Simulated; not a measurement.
Output of an unnamed-code run (abridged):

```
WARN output.stress: scf.convergence.dr2_threshold = 1e-7 eV (the SCF's general default) is looser than the 6e-10 eV advised for a printed stress (1e-10 eV for …
WARN output.stress: scf.exx.energy_threshold = 1e-6 eV is looser than the 6e-8 eV advised for a stress under a hybrid functional (1e-8 eV for each atom of the …
WARN dft: RAYON_NUM_THREADS=1 ignored (pool sized by the plan → 1); use --threads N
Pseudopotentials: kind: paw
Pseudopotential: Rb, paw, valence charge 9
Pseudopotential: B, paw, valence charge 3
Pseudopotential: H, paw, valence charge 1
davidson cushion auto → on  (no smearing: the cushion is to keep the highest requested band from converging to the state above it …
Crystal: 6 atoms, lattice volume = 82.359 Å³
Basis set: ecut = 420 eV, 1639 PW (Γ), exchange–correlation on 72×72×72 points (8 copies of the dense FFT grid, shifted against one another)
Bands: 14, of which v1, the nominal top of the filled ones, is band 8 counted from 1 (7 counted from 0)
Symmetry: 1 space group operations
Space group: P1 (ITA 1), of the structure as read, at distance tolerance 4.4e-5 Å
k-points: 63 of 125 (time reversal used)
PAW frozen core: Rb, regenerated for the run's functional, and the local potential with it
PAW frozen core: B, regenerated for the run's functional, and the local potential with it
Initial density: superposition of atomic densities (neutral atoms: chi_scale 0, normalization atom), corrected by the library's trained network
Initial wavefunctions: pseudopotential atomic-orbital guess
Eigensolver: davidson
Functional: x = pbe(κ = 0.804, μ = 0.2195149727645171), c = pbe(β = 0.06672455060314922), warm-up for x = 0.75 pbe(κ = 0.804, μ = 0.2195149727645171) + 0.25 exact, c = pbe(β = 0.06672455060314922)
   [... inner SCF lines left out ...]
SCF 1 stopped early in 2 iterations: F = -3488.480065 eV  dr2 = 1.82e-4
Functional: x = 0.75 pbe(κ = 0.804, μ = 0.2195149727645171) + 0.25 exact, c = pbe(β = 0.06672455060314922)
Exchange kernel: α = 0.2500, full range, Wigner–Seitz truncation, v(0) = 16405.6082 eV·Å³, q-mesh 5×5×5, nearest image of the exchange supercell L = 24.42 Å, …
SCF 2 stopped early in 6 iterations: F = -3491.186628 eV  dr2 = 4.36e-7
hybrid outer 1: dexx = +3.096e-3 eV, tail = 4.07e-6 eV
Exchange kernel: α = 0.2500, full range, Wigner–Seitz truncation, v(0) = 16405.6082 eV·Å³, q-mesh 5×5×5, nearest image of the exchange supercell L = 24.42 Å, …
SCF 3 converged in 4 iterations: F = -3491.186684 eV  dr2 = 7.19e-10
hybrid outer 2: dexx = +1.518e-7 eV, tail = 2.97e-9 eV, Δε = 2.95e-4 eV (about 7.76e-6 eV left of the loop's levels), ΔF = 1.65e-3 eV/Å (tail 2.03e-4)
hybrid SCF converged: 2 outer / 10 inner (+2 warm-up), last move |dexx| = 1.52e-7 eV, tail = 2.97e-9 eV
Stability not checked (fock_operator)
Free energy (F): -3491.186685 eV
Frozen-core exchange: fock
Harris-Foulkes:  -3491.186685 eV  (|F-HF|=2.27e-12)
Internal energy: -3491.186685 eV  (E = F + TS)
E sigma→0 (E₀):  -3491.186685 eV
Fermi energy:    -1.437086 eV
--- Per-component energies (eV) ---
  E_band       = -148.956423
  E_kinetic    = 297.175299
  E_local      = -708.645418  (includes V_loc(G=0)·N_el)
  E_nonlocal   = 190.001316
  E_hartree    = 183.067657
  E_xc         = -154.002431
  E_vxc        = -171.862502  (∫ρ·V_xc dr)
  E_exx        = -39.287841  (= α·E_x^exact, valence–valence)
  E_paw        = -2707.612266  (= ΣΔE_a)
  E_vpaw       = -43.179611  (= ΣTr[D̂ρ^β])
  E_aug_tail   = -0.005074  (compensation charges beyond the density's cutoff)
  E_ewald      = -551.511806
  E_core_change = -0.366120  (= ΣΔE_core)
  E_smearing   = -0.000000  (= −TS)
  E_closure    = -0.000000  (closes the sum)
  Σ components = -3491.186685   (vs F -3491.186685, Δ=4.55e-13)
--- Forces (eV/Å), atoms counted from 1 ---
  atom   1  Rb     0.02939617     0.14210266     0.08008309
  atom   2  B     -4.38452605    -2.75016450    -3.86713839
  atom   3  H      2.39243017     2.08491974     2.39601665
  atom   4  H     -0.04349159     0.30818569     0.81697582
  atom   5  H      1.46681980     1.22376390    -0.65902717
  atom   6  H      0.53944804    -1.00877279     1.23315725
  max |Σ_I F_I| component: 7.65e-5 eV/Å
--- Stress (GPa, compression-positive) ---
        0.325603       1.754478       3.465494
        1.754474      -0.016868       4.676139
        3.465497       4.676145      -0.893680
  P = ⅓ Tr σ = -0.1950 GPa (-1.950 kbar)
  The stress holds the Pulay correction. Without it, at fixed plane waves, as pw.x and ABINIT print it: P = -0.3046 GPa
--- Band table (eV; the first three rows and the last of 63) ---
  k-point 0: bands = ["-27.4272", "-10.3371", "-10.3246", "-10.3041", "-8.5521", "-3.1093", "-1.9200", "-1.4371", "6.1546", "7.1626", "7.3260", "7.8826", "9.1700", "9.2045"]
  k-point 1: bands = ["-27.4240", "-10.5051", "-10.3376", "-10.3092", "-8.2481", "-3.2315", "-2.3015", "-1.5738", "6.7846", "7.2076", "7.6229", "8.1879", "9.7285", "9.8039"]
  k-point 2: bands = ["-27.4190", "-10.7273", "-10.3432", "-10.3152", "-7.7889", "-3.5206", "-2.8007", "-1.7657", "7.0069", "8.3701", "8.8647", "9.2957", "10.5265", "10.7227"]
  k-point 62: bands = ["-27.4168", "-10.6941", "-10.3914", "-10.3535", "-7.8055", "-3.5612", "-2.6302", "-1.8316", "6.9346", "8.1869", "9.0579", "9.6167", "10.3342", "11.3476"]
```

The structure:

```xyz
6
Lattice="0.0000 3.4532 3.4532 3.4532 0.0000 3.4532 3.4532 3.4532 0.0000" Properties=species:S:1:pos:R:3 pbc="T T T"
Rb     0.0035    -0.0569    -0.0315
B      3.5267     3.4725     3.5653
H      4.1725     4.1535     4.0976
H      4.1072     2.7229     2.7249
H      2.6145     2.7129     4.2168
H      2.8418     4.2613     2.6931
```

Problem. What input produced this log?

Solution. Other spellings and defaults could give the same log, and not every line can be read from it. The input that was run (DFT, PBE0, plane waves, default PAW files made with PBE):

Input for the unnamed code:
```yaml
crystal:
  lattice:
    - [0.000000, 3.453240, 3.453240]
    - [3.453240, 0.000000, 3.453240]
    - [3.453240, 3.453240, 0.000000]
  atoms:
    - { symbol: Rb, position: [-0.013309, 0.004184, -0.003182] }
    - { symbol: B, position: [0.508373, 0.524082, 0.497193] }
    - { symbol: H, position: [0.590548, 0.596057, 0.612242] }
    - { symbol: H, position: [0.194119, 0.594966, 0.594397] }
    - { symbol: H, position: [0.624807, 0.596307, 0.160817] }
    - { symbol: H, position: [0.595461, 0.184404, 0.638533] }
basis:
  ecutwfc: 420.0 eV
kpoints:
  mp_grid: { grid: [5, 5, 5] }
hamiltonian:
  xc: pbe0
  pseudopotentials: { kind: paw }
scf:
  occupations: { method: fixed }
output:
  forces: true
  eigenvalues: true
  stress: true
```

The starting cell comes from a database of computed structures (which also holds hypothetical and non-ambient phases and stackings), without a prior relaxation at this level. Its atoms were displaced at random from the sites of space group no. 216. Forces in this geometry exceed 1 eV/Å. The unnamed code's pressure includes its estimate of the finite-basis (Pulay) stress.

The unnamed code is a quantum-chemistry and plane-wave program.
